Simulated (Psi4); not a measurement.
C$_{2}$H$_{3}$O$_{2}$, charge +1, singlet, at a GFN2-xTB geometry, with bond 4-1 at 2.0 times its length. Base run: SVWN/3-21G run with Psi4.

Psi4 was given this input:
```
memory 2 GB

molecule {
1 1
  C    -0.04396386    0.69544035    0.00935354
  C    -0.06464198   -0.82995851   -0.02787455
  O     0.95492356    1.40616129    0.09362745
  H    -1.99908644    1.71270139   -0.09709880
  O    -1.09460501   -1.41727701   -0.09392788
  H     0.92972043   -1.30803517    0.01232143
  H     1.86089146    0.99999905    0.14508080
}

set basis 3-21g

energy('svwn')
print_variables()
```

The base run was repeated with changes; each row names its change, and settings that it needs were set with it.

| change | ΔE vs base (mEh) | SCF cycles | grid points | basis functions | outcome |
|---|---|---|---|---|---|
| base | 0.000 | 12 | 150028 | 42 | converged |
| level_shift = 0.3 | 0.000 | 11 | 150028 | 42 | converged |
| scf_type = pk | 0.154 | 12 | 150028 | 42 | converged |
| scf_type = dfdirj+cosx | 0.010 | 13 | 150028 | 42 | converged |
| d_convergence = 1e-8 | 0.000 | 15 | 150028 | 42 | converged |
| damping_percentage = 20 | -0.001 | 36 | 150028 | 42 | converged |
| diis_max_vecs = 3 | - | - | - | 42 | not converged |
| diis_max_vecs = 15 | 0.000 | 12 | 150028 | 42 | converged |
| df_basis_scf = def2-universal-jkfit | 0.000 | 12 | 150028 | 42 | converged |
| puream = true | -0.080 | 12 | 150028 | 42 | converged |
| d_convergence = 1e-4 | 0.000 | 12 | 150028 | 42 | converged |
| basis_guess = sto-3g | 0.000 | 10 | 150028 | 42 | converged |
| cholesky_tolerance = 1e-3 (with scf_type cd) | -2.030 | 12 | 150028 | 42 | converged |
